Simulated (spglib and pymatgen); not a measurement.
```cif
data_Ba2Sn4Zn4
_chemical_formula_sum 'Ba2 Zn4 Sn4'
_space_group_name_H-M_alt 'P4/nmm :1'
_space_group_IT_number 129
_space_group_name_Hall 'P 4ab 2ab -1ab'
_cell_length_a 4.78215
_cell_length_b 4.78215
_cell_length_c 11.27415
_cell_angle_alpha 90.000
_cell_angle_beta 90.000
_cell_angle_gamma 90.000
loop_
_space_group_symop_operation_xyz
  'x, y, z'
  '-y+1/2, x+1/2, z'
  '-x, -y, z'
  'y+1/2, -x+1/2, z'
  'x+1/2, -y+1/2, -z'
  '-y, -x, -z'
  '-x+1/2, y+1/2, -z'
  'y, x, -z'
  '-x+1/2, -y+1/2, -z'
  'y, -x, -z'
  'x+1/2, y+1/2, -z'
  '-y, x, -z'
  '-x, y, z'
  'y+1/2, x+1/2, z'
  'x, -y, z'
  '-y+1/2, -x+1/2, z'
loop_
_atom_site_label
_atom_site_type_symbol
_atom_site_symmetry_multiplicity
_atom_site_Wyckoff_symbol
_atom_site_fract_x
_atom_site_fract_y
_atom_site_fract_z
_atom_site_occupancy
Ba1 Ba 2 c 0.50000 0.00000 0.24112 1
Zn1 Zn 2 c 0.00000 0.50000 0.36509 1
Zn2 Zn 2 a 0.00000 0.00000 0.00000 1
Sn1 Sn 2 c 0.00000 0.50000 0.12608 1
Sn2 Sn 2 b 0.50000 0.50000 0.50000 1
```

### Question
Which lines does a powder of this crystal give with Mo Kα radiation (λ = 0.71073 Å)?

### Answer
Simulated powder pattern, Mo Kα, λ = 0.71073 Å (kinematic, ideal powder, no thermal factors, no anomalous dispersion; the 30 strongest lines at most, above 1 %, up to 2θ = 45°):

```json
[
 {"2θ (°)": "10.85", "d (Å)": "3.758", "I/Imax (%)": "3.9", "hkl": "(003)"},
 {"2θ (°)": "12.06", "d (Å)": "3.381", "I/Imax (%)": "11", "hkl": "(110)"},
 {"2θ (°)": "12.60", "d (Å)": "3.239", "I/Imax (%)": "9.8", "hkl": "(111)"},
 {"2θ (°)": "13.81", "d (Å)": "2.955", "I/Imax (%)": "61", "hkl": "(103)"},
 {"2θ (°)": "14.08", "d (Å)": "2.900", "I/Imax (%)": "100", "hkl": "(112)"},
 {"2θ (°)": "14.49", "d (Å)": "2.819", "I/Imax (%)": "3.6", "hkl": "(004)"},
 {"2θ (°)": "17.09", "d (Å)": "2.391", "I/Imax (%)": "72", "hkl": "(200)"},
 {"2θ (°)": "18.89", "d (Å)": "2.165", "I/Imax (%)": "26", "hkl": "(114)"},
 {"2θ (°)": "20.07", "d (Å)": "2.039", "I/Imax (%)": "27", "hkl": "(105)"},
 {"2θ (°)": "22.04", "d (Å)": "1.859", "I/Imax (%)": "35", "hkl": "(213)"},
 {"2θ (°)": "22.48", "d (Å)": "1.823", "I/Imax (%)": "4.4", "hkl": "(204)"},
 {"2θ (°)": "24.27", "d (Å)": "1.691", "I/Imax (%)": "27", "hkl": "(220)"},
 {"2θ (°)": "24.99", "d (Å)": "1.642", "I/Imax (%)": "15", "hkl": "(116)"},
 {"2θ (°)": "26.48", "d (Å)": "1.552", "I/Imax (%)": "24", "hkl": "(215)"},
 {"2θ (°)": "28.03", "d (Å)": "1.467", "I/Imax (%)": "8.5", "hkl": "(303)"},
 {"2θ (°)": "28.16", "d (Å)": "1.461", "I/Imax (%)": "29", "hkl": "(312)"},
 {"2θ (°)": "29.21", "d (Å)": "1.409", "I/Imax (%)": "7.0", "hkl": "(008)"},
 {"2θ (°)": "30.93", "d (Å)": "1.333", "I/Imax (%)": "12", "hkl": "(314)"},
 {"2θ (°)": "31.69", "d (Å)": "1.302", "I/Imax (%)": "6.9", "hkl": "(305)"},
 {"2θ (°)": "33.01", "d (Å)": "1.251", "I/Imax (%)": "10", "hkl": "(323)"},
 {"2θ (°)": "34.04", "d (Å)": "1.214", "I/Imax (%)": "17", "hkl": "(208)"},
 {"2θ (°)": "34.58", "d (Å)": "1.196", "I/Imax (%)": "8.7", "hkl": "(400)"},
 {"2θ (°)": "35.11", "d (Å)": "1.178", "I/Imax (%)": "10", "hkl": "(316)"},
 {"2θ (°)": "36.22", "d (Å)": "1.143", "I/Imax (%)": "8.9", "hkl": "(325)"},
 {"2θ (°)": "37.40", "d (Å)": "1.108", "I/Imax (%)": "6.7", "hkl": "(413)"},
 {"2θ (°)": "37.51", "d (Å)": "1.105", "I/Imax (%)": "5.6", "hkl": "(332)"},
 {"2θ (°)": "38.33", "d (Å)": "1.083", "I/Imax (%)": "11", "hkl": "(228)"},
 {"2θ (°)": "38.81", "d (Å)": "1.070", "I/Imax (%)": "5.5", "hkl": "(1 1 10)"},
 {"2θ (°)": "38.82", "d (Å)": "1.069", "I/Imax (%)": "12", "hkl": "(420)"},
 {"2θ (°)": "40.31", "d (Å)": "1.031", "I/Imax (%)": "6.1", "hkl": "(415)"}
]
```

Coordinates from mp-13920 of the Materials Project (computed, not measured). Analysis: spglib and pymatgen, 0.01 Å.
